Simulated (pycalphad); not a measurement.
All values are pycalphad results on the COST 507 light-alloy database (1999) (1 atm), not direct measurements. These are 1990s assessments: newer ones move some temperatures and phases. The system is extrapolated from its subsystems; higher-order compounds may be missing. Kinetics are ignored, which matters at the lower temperatures.

Molar enthalpy of Mg-2.43Al-13.36Cu-1.39Li (at.%) in equilibrium (SER reference):

| T (°C) | H (kJ/mol) | phases |
|---|---|---|
| 777 | 26.97 | liquid |
| 727 | 25.30 | liquid |
| 677 | 23.63 | liquid |
| 627 | 21.97 | liquid |
| 577 | 20.35 | liquid |
| 552 | 19.56 | liquid |
| 527 | 18.79 | liquid |
| 477 | 7.97 | hcp + CUMG2 + LAVES_C15 |
| 452 | 7.22 | hcp + CUMG2 + LAVES_C15 |
| 427 | 6.48 | hcp + CUMG2 + LAVES_C15 |
| 377 | 5.02 | hcp + CUMG2 + LAVES_C15 |
| 327 | 3.59 | hcp + CUMG2 + LAVES_C15 |
| 277 | 2.20 | hcp + CUMG2 + LAVES_C15 |
| 227 | 0.83 | hcp + CUMG2 + LAVES_C15 |
| 177 | -0.51 | hcp + CUMG2 + LAVES_C15 |
| 127 | -1.83 | hcp + CUMG2 + LAVES_C15 |
| 77 | -3.12 | hcp + CUMG2 + LAVES_C15 |

Cooling from 527 °C to 477 °C, across the freezing range, releases 10.8 kJ/mol, or 368 J/g. The slope is 31 J/(mol K) in the liquid and 30 J/(mol K) just below the solidus, where it includes any heat of precipitation. Liquidus 516 °C, solidus 483 °C. Changes were sought between steps of 25 K, so a narrower field can be missed.

Database names, with the compositions (at.%) that they take in these runs: LAVES_C15: Cu 45-47 Mg 33 Al 19-22; CUMG2: Mg 67 Cu 33.
